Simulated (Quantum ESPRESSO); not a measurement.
Converging the SCF threshold: Na2S (I4mm, 3 atoms in the cell)

```yaml
crystal:
  lattice:
    - [0.00000, 3.26019, 3.26019]
    - [3.26019, 0.00000, 3.26019]
    - [3.26019, 3.26019, 0.00000]
  atoms:
    - { symbol: Na, position: [0.25000, 0.25000, 0.25000] }
    - { symbol: Na, position: [0.75000, 0.75000, 0.75000] }
    - { symbol: S, position: [0.00767, 0.00767, 0.99233] }
```

Method: PBE, PseudoDojo standard norm-conserving (PBE) pseudopotentials (plane waves; Quantum ESPRESSO 7.5).

Base settings: ecutwfc = 90 Ry; occupations = smearing; smearing = fd; degauss = 0.00147 Ry; potentials = {Na: Na.upf, S: S.upf}; K_POINTS = automatic 3 3 3 0 0 0; conv_thr = 1e-11 Ry.

The mesh stays at the base's, so the ladder's end is converged at best in this setting alone.

Only quantities that move along the ladder and can be compared are tabulated.

The count of work is k-points × plane waves × bands × iterations; it is no time. 

The starting cell has typed, rounded lattice constants, without a prior relaxation at this level. Its lattice was rescaled by up to half a per cent. One atom was moved a little off its site on purpose.

```tsv
conv_thr	pressure (GPa)	gap on the mesh (eV)	count of work / last
0.0073 Ry	1.39	2.461	0.23
0.00073 Ry	0.81	2.507	0.31
7.3e-05 Ry	0.81	2.507	0.31
7.3e-06 Ry	0.74	2.498	0.38
7.3e-07 Ry	0.79	2.499	0.54
7.3e-08 Ry	0.77	2.501	0.62
7.3e-09 Ry	0.77	2.501	0.62
7.3e-10 Ry	0.77	2.501	0.62
1e-11 Ry	0.77	2.501	0.85
7.3e-12 Ry	0.77	2.501	0.85
7.3e-14 Ry	0.78	2.501	1.0
```

Coarsest conv_thr that holds the gap on the mesh within 0.01 eV of the last step, with all finer ones: 0.00073 Ry, at 0.31 of the last step's count of work; the step before is off by 0.040 eV.

Coarsest conv_thr that holds the pressure within 0.2 GPa of the last step, with all finer ones: 0.00073 Ry, at 0.31 of the last step's count of work; the step before is off by 0.61 GPa.
